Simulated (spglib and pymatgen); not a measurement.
Ho$_{3}$(CuGe)$_{4}$ structure problem

Space group Immm (No. 71); a = 4.160 Å, b = 6.594 Å, c = 13.791 Å, α = 90.00°, β = 90.00°, γ = 90.00°

```tsv
atom	site	symmetry	x	y	z
Ho	4i	mm2	0.0000	0.0000	0.1308
Ho	2d	mmm	0.0000	0.5000	0.0000
Cu	8l	m..	0.0000	0.1892	0.3312
Ge	4j	mm2	0.0000	0.5000	0.2167
Ge	4h	m2m	0.5000	0.1912	0.0000
```

**Question.** List the strongest reflections for Co Kα radiation (λ = 1.79026 Å).

**Answer.** Simulated powder pattern, Co Kα, λ = 1.79026 Å (kinematic, ideal powder, no thermal factors, no anomalous dispersion; the 30 strongest lines at most, above 1 %, up to 2θ = 90°):

```json
[
 {"2θ (°)": "25.98", "d (Å)": "3.982", "I/Imax (%)": "6.0", "hkl": "(101)"},
 {"2θ (°)": "27.46", "d (Å)": "3.771", "I/Imax (%)": "9.3", "hkl": "(013)"},
 {"2θ (°)": "31.51", "d (Å)": "3.297", "I/Imax (%)": "12", "hkl": "(020)"},
 {"2θ (°)": "33.19", "d (Å)": "3.134", "I/Imax (%)": "10", "hkl": "(112)"},
 {"2θ (°)": "41.19", "d (Å)": "2.545", "I/Imax (%)": "27", "hkl": "(015)"},
 {"2θ (°)": "41.28", "d (Å)": "2.540", "I/Imax (%)": "90", "hkl": "(121)"},
 {"2θ (°)": "42.63", "d (Å)": "2.462", "I/Imax (%)": "100", "hkl": "(114)"},
 {"2θ (°)": "45.84", "d (Å)": "2.299", "I/Imax (%)": "19", "hkl": "(006)+(105)"},
 {"2θ (°)": "46.83", "d (Å)": "2.252", "I/Imax (%)": "12", "hkl": "(123)"},
 {"2θ (°)": "50.98", "d (Å)": "2.080", "I/Imax (%)": "36", "hkl": "(200)"},
 {"2θ (°)": "53.67", "d (Å)": "1.983", "I/Imax (%)": "28", "hkl": "(033)"},
 {"2θ (°)": "56.68", "d (Å)": "1.886", "I/Imax (%)": "11", "hkl": "(125)+(026)"},
 {"2θ (°)": "57.18", "d (Å)": "1.870", "I/Imax (%)": "4.0", "hkl": "(132)"},
 {"2θ (°)": "61.18", "d (Å)": "1.759", "I/Imax (%)": "4.3", "hkl": "(220)"},
 {"2θ (°)": "62.77", "d (Å)": "1.719", "I/Imax (%)": "7.9", "hkl": "(035)"},
 {"2θ (°)": "63.84", "d (Å)": "1.693", "I/Imax (%)": "7.9", "hkl": "(134)"},
 {"2θ (°)": "65.78", "d (Å)": "1.648", "I/Imax (%)": "6.8", "hkl": "(040)"},
 {"2θ (°)": "67.54", "d (Å)": "1.610", "I/Imax (%)": "13", "hkl": "(215)"},
 {"2θ (°)": "69.69", "d (Å)": "1.567", "I/Imax (%)": "12", "hkl": "(127)"},
 {"2θ (°)": "70.96", "d (Å)": "1.542", "I/Imax (%)": "8.9", "hkl": "(206)"},
 {"2θ (°)": "71.74", "d (Å)": "1.528", "I/Imax (%)": "5.2", "hkl": "(028)"},
 {"2θ (°)": "71.99", "d (Å)": "1.523", "I/Imax (%)": "7.6", "hkl": "(141)"},
 {"2θ (°)": "77.00", "d (Å)": "1.438", "I/Imax (%)": "6.2", "hkl": "(109)"},
 {"2θ (°)": "77.18", "d (Å)": "1.435", "I/Imax (%)": "20", "hkl": "(233)"},
 {"2θ (°)": "85.00", "d (Å)": "1.325", "I/Imax (%)": "7.3", "hkl": "(235)"},
 {"2θ (°)": "85.56", "d (Å)": "1.318", "I/Imax (%)": "4.4", "hkl": "(129)"},
 {"2θ (°)": "87.72", "d (Å)": "1.292", "I/Imax (%)": "6.6", "hkl": "(240)"},
 {"2θ (°)": "87.91", "d (Å)": "1.290", "I/Imax (%)": "5.6", "hkl": "(138)"},
 {"2θ (°)": "88.40", "d (Å)": "1.284", "I/Imax (%)": "5.8", "hkl": "(1 1 10)"},
 {"2θ (°)": "89.39", "d (Å)": "1.273", "I/Imax (%)": "11", "hkl": "(321)"}
]
```

Structure: Materials Project mp-3683, relaxed with DFT. (spglib and pymatgen; tolerance 0.01 Å.)
